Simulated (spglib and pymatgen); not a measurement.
```cif
data_Cr4Ge8Li4O24
_chemical_formula_sum 'Li4 Cr4 Ge8 O24'
_space_group_name_H-M_alt 'P21/c'
_space_group_IT_number 14
_space_group_name_Hall '-P 2ybc'
_cell_length_a 9.68918
_cell_length_b 8.86930
_cell_length_c 5.43741
_cell_angle_alpha 90.000
_cell_angle_beta 103.081
_cell_angle_gamma 90.000
loop_
_atom_site_label
_atom_site_type_symbol
_atom_site_symmetry_multiplicity
_atom_site_Wyckoff_symbol
_atom_site_fract_x
_atom_site_fract_y
_atom_site_fract_z
_atom_site_occupancy
Li1 Li 4 e 0.25830 0.01350 0.03660 1
Cr1 Cr 4 e 0.25170 0.65880 0.03870 1
Ge1 Ge 4 e 0.04670 0.15560 0.27240 1
Ge2 Ge 4 e 0.44550 0.34120 0.17370 1
O1 O 4 e 0.14270 0.66610 0.31650 1
O2 O 4 e 0.11410 0.97530 0.32770 1
O3 O 4 e 0.11690 0.20850 0.00770 1
O4 O 4 e 0.63570 0.33160 0.24090 1
O5 O 4 e 0.63150 0.00450 0.24380 1
O6 O 4 e 0.38700 0.18820 0.34080 1
```

Problem. Treat the ions as point charges Li +1, Cr +3, Ge +4, O -2: what are the Madelung potentials and the lattice sum per formula unit?

Solution. Ewald energy -392.99 eV per LiCr(GeO3)2 (-37917 kJ/mol). Potentials: Li (4e) -16.76 V, Cr (4e) -35.19 V, Ge (4e at 0.047, 0.156, 0.272) -44.36 V, Ge (4e at 0.445, 0.341, 0.174) -43.20 V, O (4e at 0.143, 0.666, 0.317) 25.42 V, O (4e at 0.114, 0.975, 0.328) 24.88 V, O (4e at 0.117, 0.209, 0.008) 27.30 V, O (4e at 0.636, 0.332, 0.241) 26.05 V, O (4e at 0.632, 0.004, 0.244) 25.07 V, O (4e at 0.387, 0.188, 0.341) 27.96 V (zero of potential: the cell average). This is the point-charge term alone, without repulsion, polarisation or covalency.

Coordinates from mp-21549 of the Materials Project (computed, not measured). (spglib and pymatgen; tolerance 0.01 Å.)
